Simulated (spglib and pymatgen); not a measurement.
**Ce3(SiNi)4 in Immm**

Space group Immm (No. 71); a = 3.9813 Å, b = 4.0506 Å, c = 23.5594 Å, α = 90.00°, β = 90.00°, γ = 90.00°

| atom | site | symmetry | x | y | z |
|---|---|---|---|---|---|
| Ce | 4j | mm2 | 0.0000 | 0.5000 | 0.1493 |
| Ce | 2a | mmm | 0.0000 | 0.0000 | 0.0000 |
| Si | 4j | mm2 | 0.5000 | 0.0000 | 0.1975 |
| Si | 4i | mm2 | 0.0000 | 0.0000 | 0.4492 |
| Ni | 4j | mm2 | 0.5000 | 0.0000 | 0.0974 |
| Ni | 4i | mm2 | 0.0000 | 0.0000 | 0.2495 |

Problem. Expand the sites to the full conventional cell.

Solution. 22 atoms, in fractional coordinates:

```json
[
 {"atom": "Ce", "x": "0.0000", "y": "0.5000", "z": "0.1493"},
 {"atom": "Ce", "x": "0.0000", "y": "0.5000", "z": "0.8507"},
 {"atom": "Ce", "x": "0.5000", "y": "0.0000", "z": "0.3507"},
 {"atom": "Ce", "x": "0.5000", "y": "0.0000", "z": "0.6493"},
 {"atom": "Ce", "x": "0.0000", "y": "0.0000", "z": "0.0000"},
 {"atom": "Ce", "x": "0.5000", "y": "0.5000", "z": "0.5000"},
 {"atom": "Si", "x": "0.0000", "y": "0.5000", "z": "0.3025"},
 {"atom": "Si", "x": "0.0000", "y": "0.5000", "z": "0.6975"},
 {"atom": "Si", "x": "0.5000", "y": "0.0000", "z": "0.1975"},
 {"atom": "Si", "x": "0.5000", "y": "0.0000", "z": "0.8025"},
 {"atom": "Si", "x": "0.0000", "y": "0.0000", "z": "0.4492"},
 {"atom": "Si", "x": "0.0000", "y": "0.0000", "z": "0.5508"},
 {"atom": "Si", "x": "0.5000", "y": "0.5000", "z": "0.0508"},
 {"atom": "Si", "x": "0.5000", "y": "0.5000", "z": "0.9492"},
 {"atom": "Ni", "x": "0.0000", "y": "0.5000", "z": "0.4026"},
 {"atom": "Ni", "x": "0.0000", "y": "0.5000", "z": "0.5974"},
 {"atom": "Ni", "x": "0.5000", "y": "0.0000", "z": "0.0974"},
 {"atom": "Ni", "x": "0.5000", "y": "0.0000", "z": "0.9026"},
 {"atom": "Ni", "x": "0.0000", "y": "0.0000", "z": "0.2495"},
 {"atom": "Ni", "x": "0.0000", "y": "0.0000", "z": "0.7505"},
 {"atom": "Ni", "x": "0.5000", "y": "0.5000", "z": "0.2505"},
 {"atom": "Ni", "x": "0.5000", "y": "0.5000", "z": "0.7495"}
]
```

The structure is the DFT-relaxed one (GGA, GGA+U or r2SCAN) of Materials Project entry mp-1206722. By spglib and pymatgen, symprec 0.01 Å.
